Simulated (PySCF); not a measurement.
GeH8N2Si, SMILES N[SiH2][NH][GeH3]. Geometry: r2SCAN-D4/def2-SVP. The structure was generated by enumeration, and PubChem lists no compound with its InChIKey, so it may never have been made. The values are those of a single conformer.

Computed equilibrium geometry at r2SCAN-D4/def2-SVP (PySCF confirms it by a frequency run) as Cartesian coordinates in Å (one conformer of several):
```xyz
12

Si     1.6646     0.2580    -0.3501
N      2.8068     0.4527     0.9304
N      0.2330    -0.4960     0.2716
Ge    -1.5280    -0.1352    -0.1180
H      2.4227    -0.5310    -1.3742
H      1.1497     1.5013    -1.0130
H      2.6044     1.0389     1.7343
H      3.8018     0.4312     0.7323
H      0.3796    -1.3410     0.8223
H     -2.3616    -0.3966     1.1486
H     -2.0721    -1.0231    -1.2560
H     -1.6113     1.3385    -0.5319
```
Charge 0, spin multiplicity 1.
